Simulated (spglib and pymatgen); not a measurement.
Simulated powder pattern, Fe Kα, λ = 1.93735 Å (kinematic, ideal powder, no thermal factors, no anomalous dispersion; the 14 strongest lines at most, above 1 %, up to 2θ = 90°):

```tsv
2θ (°)	I/Imax (%)
25.56	17
33.19	100
39.50	65
47.64	22
50.12	15
52.52	12
54.84	20
67.66	32
69.67	11
71.65	15
77.47	7.0
81.27	5.3
83.16	23
85.04	5.7
```

Problem. Which structure gives this pattern?
A) Ba4Bi3, I-43d (No. 220), a = b = c = 10.7259 Å, α = β = γ = 90.00°
B) InBi, P4/nmm, origin choice 1 (No. 129), a = b = 4.9108 Å, c = 5.2223 Å, α = β = γ = 90.00°
C) Bi2Te3, R-3m, hexagonal axes (No. 166), a = b = 4.4181 Å, c = 32.2573 Å, α = β = 90.00°, γ = 120.00°
D) BiSb, R3m, hexagonal axes (No. 160), a = b = 4.4526 Å, c = 11.9255 Å, α = β = 90.00°, γ = 120.00°

Solution. A, Ba4Bi3, I-43d (No. 220), a = b = c = 10.7259 Å, α = β = γ = 90.00°

Other candidates: InBi, DFT-relaxed, Materials Project mp-23313; Bi2Te3, DFT-relaxed, Materials Project mp-34202; BiSb, DFT-relaxed, Materials Project mp-1227290.

The structure is the DFT-relaxed one (GGA, GGA+U or r2SCAN) of Materials Project entry mp-30892. By spglib and pymatgen, symprec 0.01 Å.
